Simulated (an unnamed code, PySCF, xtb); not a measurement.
Bonds broken one at a time in the series CF3-X. Isolated molecules, 0 K electronic values unless said otherwise. One relaxed conformer stands for each flexible species; it need not be the lowest. Strings in code marks are SMILES.

Quantity: homolytic bond dissociation enthalpy at 298 K (no spin–orbit term), in eV. Thermal and zero-point terms are GFN2-xTB rigid-rotor harmonic values (xtb).

Level 1: frozen-core MP2/def2-TZVPP // B3LYP-D3(BJ)/def2-TZVP (unnamed code)
Level 2: B3LYP/3-21G // B3LYP-D3(BJ)/def2-TZVP (PySCF)
Level 3: HF/3-21G // B3LYP-D3(BJ)/def2-TZVP (PySCF)
Level 4: HF/6-31G* // B3LYP-D3(BJ)/def2-TZVP (PySCF)

```
species                                                                      level 2  level 3  level 4
---------------------------------------------------------------------------  -------  -------  -------
F–C bond of `FC(F)(F)[SiH3]`, giving `F[C](F)[SiH3]` and `[F]`                  5.07     3.24     3.51
C–F bond of `BC(F)(F)F`, giving `B[C](F)F` (H–B–C–F torsion 180°) and `[F]`     4.04     2.62     2.92
C–F bond of `CC(F)(F)F`, giving `C[C](F)F` and `[F]`                            5.33     3.48     3.80
```

Question: What does level 1 give for each?

Answer: 
- F–C bond of `FC(F)(F)[SiH3]`, giving `F[C](F)[SiH3]` and `[F]`: 5.43
- C–F bond of `BC(F)(F)F`, giving `B[C](F)F` (H–B–C–F torsion 180°) and `[F]`: 4.66
- C–F bond of `CC(F)(F)F`, giving `C[C](F)F` and `[F]`: 5.76
